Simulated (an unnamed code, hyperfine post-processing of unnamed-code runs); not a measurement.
# LiMnSi2O6: isotropic lines and sites in a paramagnetic 7Li spectrum

Calculated values: DFT, PBEsol+U, plane-wave PAW, default files (PAW set soft_2), collinear spin, scalar-relativistic (unnamed code), contact and point-dipole shifts scaled to 320 K with Θ = 0 K (a pure Curie law); spin-only moments, above the ordering temperature.

```
Mn Si O Li
1.0
     5.43510    0.00000    0.00000
     2.37679    6.67207    0.00000
     2.38490    0.57462    6.65955
Mn Si O Li
2 4 12 2
Cartesian
  6.4576 1.9168 5.1954
  3.7392 5.3299 1.4642
  7.7330 5.7510 4.1442
  5.0162 4.6169 5.3867
  5.1806 2.6298 1.2728
  2.4637 1.4957 2.5153
  7.7536 5.9405 2.5236
  5.0359 3.0197 5.7208
  5.1609 4.2270 0.9388
  2.4432 1.3062 4.1360
  3.6856 4.9273 4.4760
  6.4032 4.8690 4.5333
  3.7936 2.3777 2.1262
  6.5112 2.3194 2.1835
  7.6247 7.1613 4.9430
  4.9140 5.5390 6.7201
  5.2828 1.7077 -0.0606
  2.5721 0.0854 1.7166
  6.4573 5.6208 1.1510
  3.7395 1.6259 5.5086
```

7Li MAS at 4.7 T (77.8 MHz), 30 kHz, 320 K; contact and dipolar shift alone, no orbital or quadrupolar part; lines under 1.5 % of the strongest are left out. Lines of the NMR spectrum (strongest = 100):

```
position (ppm)  intensity
       -1128.0        5.8
        -742.3         20
        -356.6         58
          29.1        100
         414.8         68
         800.5         51
        1186.3         32
        1572.0         34
        1957.7         39
        2343.4         37
        2729.1         22
        3114.9         10
        3500.6        3.3
```

Q: Find the isotropic shifts among the lines and assign them to the Li sites.

Sidebands are spaced by 386 ppm (the spinning rate over the resonance of 77.8 MHz). An isotropic line need not be the tallest: it is the area-weighted centre of its own family of sidebands, and the one that stays put when the rate is changed. Isotropic shifts: 801 ppm for atom 19 and the 1 atom equivalent to it (2 Mn through links of 91 to 93° (4)), reduced anisotropy 2362 ppm.

Wall times in the study that this comes from, which may hold more runs than are used here (unnamed code, LiMnSi2O6, 20 atoms, cutoff 420 eV), all on 4 threads of Arm Neoverse V1, shared host:

| run | level | k-mesh | runs | wall time |
| --- | --- | --- | --- | --- |
| relaxation of atoms and fields at the nuclei | PBEsol+U, spin-polarised | 4×3×3 | 1 | 1.8 min |
| SCF and fields at the nuclei | PBEsol+U, spin-polarised | 5×4×4 | 3 | 51 to 81 s each |
| SCF and fields at the nuclei | PBEsol, spin-polarised | 5×4×4 | 1 | 50 s |

[Logs are printed without paths, hosts, clocks, repeated set-up lines and the standing remarks that a program may print on its own settings, such as how far it seeks lower states.]

[Hosts, paths, dates, database ids (printed as entryN), source tags and the programs' standing remarks are cut or masked in the printed files.]
